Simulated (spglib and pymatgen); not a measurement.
Space group I4mm (No. 107); a = b = 5.0704 Å, c = 11.2106 Å, α = β = γ = 90.00°

| atom | site | symmetry | x | y | z |
|---|---|---|---|---|---|
| Ba | 2a | 4mm | 0.0000 | 0.0000 | 0.0003 |
| Sn | 2a | 4mm | 0.0000 | 0.0000 | 0.6013 |
| Sn | 4b | 2mm. | 0.0000 | 0.5000 | 0.2495 |
| Au | 2a | 4mm | 0.0000 | 0.0000 | 0.3572 |

Q: List the strongest reflections for Fe Kα radiation (λ = 1.93735 Å).

A: Simulated powder pattern, Fe Kα, λ = 1.93735 Å (kinematic, ideal powder, no thermal factors, no anomalous dispersion; the 30 strongest lines at most, above 1 %, up to 2θ = 90°):

```tsv
2θ (°)	I/Imax (%)	hkl
19.90	15	(002)
24.21	29	(101)
31.35	24	(110)
37.41	95	(112)
37.57	84	(103)
40.44	4.4	(004)
44.93	100	(200)
49.59	6.3	(202)
51.68	8.6	(211)
52.04	48	(114)
56.38	27	(105)
59.96	46	(213)
62.02	5.2	(204)
65.42	34	(220)
69.13	2.5	(222)
70.85	1.8	(301)
71.55	19	(116)
74.33	4.7	(310)
74.83	25	(215)
77.86	24	(312)
77.96	11	(303)
78.74	1.3	(107)
79.80	2.6	(224)
80.19	1.1	(206)
87.46	6.4	(008)
87.93	2.3	(321)
88.22	24	(314)
```

Coordinates from mp-1068048 of the Materials Project (computed, not measured). By spglib and pymatgen, symprec 0.01 Å.
